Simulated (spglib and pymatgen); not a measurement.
Simulated powder pattern, Fe Kα, λ = 1.93735 Å (kinematic, ideal powder, no thermal factors, no anomalous dispersion; the 14 strongest lines at most, above 1 %, up to 2θ = 90°):

```json
[
 {"2θ (°)": "20.63", "I/Imax (%)": "100"},
 {"2θ (°)": "23.94", "I/Imax (%)": "63"},
 {"2θ (°)": "31.81", "I/Imax (%)": "69"},
 {"2θ (°)": "33.95", "I/Imax (%)": "33"},
 {"2θ (°)": "40.20", "I/Imax (%)": "48"},
 {"2θ (°)": "41.97", "I/Imax (%)": "93"},
 {"2θ (°)": "42.11", "I/Imax (%)": "26"},
 {"2θ (°)": "48.90", "I/Imax (%)": "45"},
 {"2θ (°)": "49.02", "I/Imax (%)": "24"},
 {"2θ (°)": "53.50", "I/Imax (%)": "26"},
 {"2θ (°)": "53.73", "I/Imax (%)": "38"},
 {"2θ (°)": "60.97", "I/Imax (%)": "20"},
 {"2θ (°)": "66.57", "I/Imax (%)": "19"},
 {"2θ (°)": "70.32", "I/Imax (%)": "29"}
]
```

Question: Pick the candidate that matches the pattern.
A. Na2Al2B2O7, P-31c (No. 163), a = b = 4.8726 Å, c = 15.5945 Å, α = β = 90.00°, γ = 120.00°
B. TmAl3(BO3)4, R32, hexagonal axes (No. 155), a = b = 9.3399 Å, c = 7.2753 Å, α = β = 90.00°, γ = 120.00°
C. NdAl3(BO3)4, R32, hexagonal axes (No. 155), a = b = 9.4121 Å, c = 7.3910 Å, α = β = 90.00°, γ = 120.00°
D. EuAl3(BO3)4, R32, hexagonal axes (No. 155), a = b = 9.3835 Å, c = 7.3994 Å, α = β = 90.00°, γ = 120.00°

Answer: B, TmAl3(BO3)4, R32, hexagonal axes (No. 155), a = b = 9.3399 Å, c = 7.2753 Å, α = β = 90.00°, γ = 120.00°

Other candidates: EuAl3(BO3)4, DFT-relaxed, Materials Project mp-1019731; NdAl3(BO3)4, DFT-relaxed, Materials Project mp-7337; Na2Al2B2O7, DFT-relaxed, Materials Project mp-554041.

The structure is the DFT-relaxed one (GGA, GGA+U or r2SCAN) of Materials Project entry mp-13516. Worked out with spglib and pymatgen to 0.01 Å.
